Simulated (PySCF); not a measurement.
Gas-phase reaction: 3 H₂SiO + 2 H₂O = SiO(OH)₂ + 2 H₃SiOH

Energies from PySCF (xtb for GFN2), thermal terms from the rigid-rotor harmonic-oscillator model, ideal gas at 1 bar. † marks an energy on the PBE0/def2-TZVP geometry and frequencies; other levels use their own. MP2 and CCSD(T) freeze the core. 6-31G* has spherical d functions here. All species are closed-shell singlets. H₂SiO, SiO(OH)₂, H₃SiOH: computed as isolated molecules; such fragments, hydroxides, amides, oligomers or adducts are transient or little studied in the gas. MP2 isn't extrapolated to the basis-set limit. CCSD(T) isn't extrapolated to the basis-set limit. Warning, large T1 diagnostic: H₂SiO (CCSD(T)/def2-TZVPP†).

```csv
level,"ΔH°(298 K), kJ"
BLYP/def2-TZVP†,-516
CCSD(T)/def2-TZVPP†,-592
GFN2-xTB,?
HF/6-31G*,-648
HF/def2-TZVP†,-664
M06-2X/def2-TZVP†,-645
MP2/def2-TZVPP†,?
PBE0/def2-SVP†,?
PBE0/def2-TZVP,-611
LDA/def2-TZVP†,-642
ωB97M-V/def2-TZVP†,?
```

Task: Some entries are withheld; supply them.

Result: 
- GFN2-xTB, ΔH°(298 K), kJ: -266
- MP2/def2-TZVPP†, ΔH°(298 K), kJ: -590
- PBE0/def2-SVP†, ΔH°(298 K), kJ: -621
- ωB97M-V/def2-TZVP†, ΔH°(298 K), kJ: -612
